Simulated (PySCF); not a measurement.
Gas-phase reaction: Si(OH)4 ⇌ Si + 4 OH

Energies from PySCF, thermal terms from the rigid-rotor harmonic-oscillator model, ideal gas at 1 bar. † marks an energy on the PBE0/def2-TZVP geometry and frequencies; other levels use their own. Open shells (unrestricted): Si (multiplicity 3), OH (multiplicity 2); the rest are closed-shell singlets. Spin-orbit splitting is ignored; it lowers the true energy and changes the entropy of Si, OH.

PBE/def2-SVP gives ΔH°(298 K) = 1901 kJ.

Problem. What do LDA/def2-TZVP†, PBE0/def2-TZVP, M06-2X/def2-TZVP† give?

Solution. LDA/def2-TZVP†: 2243 kJ; PBE0/def2-TZVP: 1878 kJ; M06-2X/def2-TZVP†: 1972 kJ. For scale, ΔH°(298 K) is 1901 kJ at this level, 1935 kJ at ωB97M-V/def2-TZVP†, and runs from 1347 to 2427 kJ over the 20 levels computed († marks an energy on the PBE0/def2-TZVP geometry).
